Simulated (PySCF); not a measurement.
Gas-phase reaction: 6 CH₃ + 2 CO ⇌ 2 C₂H₅OH + C₄H₆ (butadiene)

Energies from PySCF, thermal terms from the rigid-rotor harmonic-oscillator model, ideal gas at 1 bar. Table values come from the NASA 1993 polynomials. † marks an energy on the PBE0/def2-TZVP geometry and frequencies. Open shells (unrestricted): CH₃ (multiplicity 2); the rest are closed-shell singlets.

PBE0/def2-SVP† gives ΔH°(298 K) = -1080.7 kJ.

Task: What does BLYP/def2-TZVP† give, and where does the table lie?

Result: BLYP/def2-TZVP†: -907.8 kJ. Table: -1020.2 kJ.
